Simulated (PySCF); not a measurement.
Gas-phase reaction: 2 (CH3)3Si + 6 C ⇌ 2 Si + 3 C4H6 (butadiene)

Energies from PySCF, thermal terms from the rigid-rotor harmonic-oscillator model, ideal gas at 1 bar. † marks an energy on the PBE0/def2-TZVP geometry and frequencies. CCSD(T) freezes the core. Open shells (unrestricted): (CH3)3Si (multiplicity 2), C (multiplicity 3), Si (multiplicity 3); the rest are closed-shell singlets. Spin-orbit splitting is ignored; it lowers the true energy and changes the entropy of C, Si. B3LYP is the form with VWN-RPA correlation. (CH3)3Si: computed as isolated molecules; such fragments, hydroxides, amides, oligomers or adducts are transient or little studied in the gas. CCSD(T) isn't extrapolated to the basis-set limit.

```csv
level,"ΔH°(298 K), kJ"
B3LYP/def2-TZVP†,…
CCSD(T)/def2-SVP†,-3077
PBE0/def2-QZVP†,…
r2SCAN/def2-TZVP†,-3089
ωB97M-V/def2-TZVP†,-3098
ωB97X-V/def2-TZVP†,…
```

Question: What belongs in the gaps?

Answer: 
- B3LYP/def2-TZVP†, ΔH°(298 K), kJ: -3124
- PBE0/def2-QZVP†, ΔH°(298 K), kJ: -3169
- ωB97X-V/def2-TZVP†, ΔH°(298 K), kJ: -3044
